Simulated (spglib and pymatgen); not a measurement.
**Sr₂Al₂SiO₇ in P2₁**

Space group P2₁ (No. 4); a = 5.328 Å, b = 7.913 Å, c = 7.927 Å, α = γ = 90.00°, β = 90.07°

| atom | site | symmetry | x | y | z |
|---|---|---|---|---|---|
| Sr | 2a | 1 | 0.4869 | 0.8400 | 0.0783 |
| Sr | 2a | 1 | 0.4902 | 0.1647 | 0.4022 |
| Al | 2a | 1 | 0.9999 | 0.9999 | 0.7500 |
| Al | 2a | 1 | 0.9662 | 0.1421 | 0.1078 |
| Si | 2a | 1 | 0.0400 | 0.3584 | 0.6080 |
| O | 2a | 1 | 0.1622 | 0.4927 | 0.7455 |
| O | 2a | 1 | 0.2906 | 0.1411 | 0.1128 |
| O | 2a | 1 | 0.2634 | 0.8581 | 0.3956 |
| O | 2a | 1 | 0.1851 | 0.5827 | 0.0850 |
| O | 2a | 1 | 0.1743 | 0.4138 | 0.4261 |
| O | 2a | 1 | 0.1713 | 0.1739 | 0.6584 |
| O | 2a | 1 | 0.8119 | 0.3326 | 0.1733 |

**Question.** How many optical modes are there at Γ, of which symmetry, and which show in IR and Raman spectra?

**Answer.** Point group 2, 24 atoms in the primitive cell, 72 modes. Γ = 36A + 36B. Acoustic: A + 2B. IR active: 35A + 34B. Raman active: 35A + 34B. Silent: none. (Labels as in phonopy's character tables, standard setting.)

Coordinates from mp-1218879 of the Materials Project (computed, not measured). By spglib and pymatgen, symprec 0.01 Å.
